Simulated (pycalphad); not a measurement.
Computed with pycalphad from the COST 507 light-alloy database (1999), at 1 atm. These are 1990s assessments: newer ones move some temperatures and phases. Diffusion is slow at the low end, where real alloys seldom reach equilibrium.

Molar enthalpy of Mg-6.831Al-1.416Cu (wt.%) in equilibrium (SER reference):

| T (K) | H (kJ/mol) | phases |
|---|---|---|
| 1050 | 29.84 | LIQUID |
| 1010 | 28.48 | LIQUID |
| 970 | 27.11 | LIQUID |
| 930 | 25.75 | LIQUID |
| 910 | 25.07 | LIQUID |
| 890 | 24.40 | LIQUID |
| 850 | 18.35 | HCP_A3 + LIQUID |
| 810 | 15.60 | HCP_A3 + LIQUID |
| 770 | 13.88 | HCP_A3 + LIQUID |
| 730 | 11.96 | HCP_A3 + LAVES_C36 |
| 710 | 11.37 | HCP_A3 + LAVES_C36 |
| 690 | 10.67 | HCP_A3 + QPHASE + LAVES_C36 |
| 650 | 9.48 | HCP_A3 + QPHASE |
| 610 | 8.34 | HCP_A3 + QPHASE |
| 570 | 7.19 | HCP_A3 + QPHASE + TAU |
| 530 | 5.92 | HCP_A3 + TAU |
| 490 | 4.73 | HCP_A3 + TAU + ALMG_GAMMA |
| 450 | 3.54 | HCP_A3 + TAU + ALMG_GAMMA |
| 410 | 2.38 | HCP_A3 + TAU + ALMG_GAMMA |
| 370 | 1.27 | HCP_A3 + ALMG_GAMMA + TAU |

Cooling from 890 K to 730 K, across the freezing range, releases 12.4 kJ/mol, or 504 J/g. The slope is 34 J/(mol K) in the liquid and 30 J/(mol K) just below the solidus, where it includes any heat of precipitation. Liquidus 884 K, solidus 748 K. Changes were sought between steps of 20 K, so a narrower field can be missed.

Database names, with the compositions (at.%) that they take in these runs: LAVES_C36: Al 36 Mg 33 Cu 30; QPHASE: Al 44 Mg 37 Cu 19; TAU: Al 48-50 Mg 40 Cu 10; ALMG_GAMMA: Mg 59 Al 41. HCP_A3 is hcp.
